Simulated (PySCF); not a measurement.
Gas-phase reaction: 3 SiHF3 + c-Si3H6 → 3 SiH3 + 3 SiF3

Computed with PySCF and rigid-rotor harmonic-oscillator thermochemistry at 1 bar. † marks an energy on the PBE0/def2-TZVP geometry and frequencies. MP2 freezes the core. Open shells (unrestricted): SiH3 (multiplicity 2), SiF3 (multiplicity 2); the rest are closed-shell singlets. c-Si3H6: computed as isolated molecules; such fragments, hydroxides, amides, oligomers or adducts are transient or little studied in the gas. MP2 isn't extrapolated to the basis-set limit.

LDA/def2-TZVP† gives ΔH°(298 K) = 1002 kJ.

Task: What do MP2/def2-SVP†, PBE0/def2-SVP†, M06-2X/def2-TZVP† give?

Result: MP2/def2-SVP†: 881 kJ; PBE0/def2-SVP†: 896 kJ; M06-2X/def2-TZVP†: 886 kJ. For scale, ΔH°(298 K) is 1002 kJ at this level, 952 kJ at ωB97M-V/def2-TZVP†, and runs from 656 to 1002 kJ over the 20 levels computed.
